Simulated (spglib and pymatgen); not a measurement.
## SmInAu in P-62m

```cif
data_Au3In3Sm3
_chemical_formula_sum 'Sm3 In3 Au3'
_space_group_name_H-M_alt 'P-62m'
_space_group_IT_number 189
_space_group_name_Hall 'P -6 -2'
_cell_length_a 7.75565
_cell_length_b 7.75565
_cell_length_c 4.09772
_cell_angle_alpha 90.000
_cell_angle_beta 90.000
_cell_angle_gamma 120.000
loop_
_atom_site_label
_atom_site_type_symbol
_atom_site_symmetry_multiplicity
_atom_site_Wyckoff_symbol
_atom_site_fract_x
_atom_site_fract_y
_atom_site_fract_z
_atom_site_occupancy
Sm1 Sm 3 g 0.40840 0.40840 0.50000 1
In1 In 3 f 0.00000 0.25468 0.00000 1
Au1 Au 1 b 0.00000 0.00000 0.50000 1
Au2 Au 2 c 0.33333 0.66667 0.00000 1
```

Problem. What layers does a cut along (100) meet, and what is the surface unit cell?

Solution. Surface mesh 4.098 Å × 7.756 Å, angle 90.0°, area 31.78 Å². The stacking repeats (up to a lateral shift) every 6.717 Å. Layers (atoms within 0.1 Å grouped), per mesh:

| layer | height (Å) | atoms | gap to next (Å) |
|---|---|---|---|
| 1 | 0.00 | In | 0.53 |
| 2 | 0.53 | Au | 0.50 |
| 3 | 1.03 | Sm | 1.23 |
| 4 | 2.26 | Sm | 0.50 |
| 5 | 2.77 | Au | 0.53 |
| 6 | 3.30 | In | 1.71 |
| 7 | 5.01 | In Sm Au | 1.71 |

Structure: Materials Project mp-621351, relaxed with DFT. Worked out with spglib and pymatgen to 0.01 Å.
